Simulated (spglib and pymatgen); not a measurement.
**Hf$_{9}$Ni$_{11}$ in I4/m**

Space group I4/m (No. 87); a = b = 9.9044 Å, c = 6.3790 Å, α = β = γ = 90.00°

```tsv
atom	site	symmetry	x	y	z
Hf	2a	4/m..	0.0000	0.0000	0.0000
Hf	8h	m..	0.0926	0.3093	0.0000
Hf	8h	m..	0.4124	0.2438	0.0000
Ni	2b	4/m..	0.0000	0.0000	0.5000
Ni	4d	-4..	0.0000	0.5000	0.2500
Ni	16i	1	0.2210	0.1154	0.2099
```

Problem. List all atoms of the conventional cell.

Solution. 40 atoms, in fractional coordinates:

```csv
atom,x,y,z
Hf,0.0000,0.0000,0.0000
Hf,0.5000,0.5000,0.5000
Hf,0.0926,0.3093,0.0000
Hf,0.1907,0.5926,0.5000
Hf,0.3093,0.9074,0.0000
Hf,0.4074,0.1907,0.5000
Hf,0.5926,0.8093,0.5000
Hf,0.6907,0.0926,0.0000
Hf,0.8093,0.4074,0.5000
Hf,0.9074,0.6907,0.0000
Hf,0.0876,0.2562,0.5000
Hf,0.2438,0.5876,0.0000
Hf,0.2562,0.9124,0.5000
Hf,0.4124,0.2438,0.0000
Hf,0.5876,0.7562,0.0000
Hf,0.7438,0.0876,0.5000
Hf,0.7562,0.4124,0.0000
Hf,0.9124,0.7438,0.5000
Ni,0.0000,0.0000,0.5000
Ni,0.5000,0.5000,0.0000
Ni,0.0000,0.5000,0.2500
Ni,0.0000,0.5000,0.7500
Ni,0.5000,0.0000,0.2500
Ni,0.5000,0.0000,0.7500
Ni,0.1154,0.7790,0.2099
Ni,0.1154,0.7790,0.7901
Ni,0.2210,0.1154,0.2099
Ni,0.2210,0.1154,0.7901
Ni,0.2790,0.3846,0.2901
Ni,0.2790,0.3846,0.7099
Ni,0.3846,0.7210,0.2901
Ni,0.3846,0.7210,0.7099
Ni,0.6154,0.2790,0.2901
Ni,0.6154,0.2790,0.7099
Ni,0.7210,0.6154,0.2901
Ni,0.7210,0.6154,0.7099
Ni,0.7790,0.8846,0.2099
Ni,0.7790,0.8846,0.7901
Ni,0.8846,0.2210,0.2099
Ni,0.8846,0.2210,0.7901
```

The structure is the DFT-relaxed one (GGA, GGA+U or r2SCAN) of Materials Project entry mp-1188785. Worked out with spglib and pymatgen to 0.01 Å.
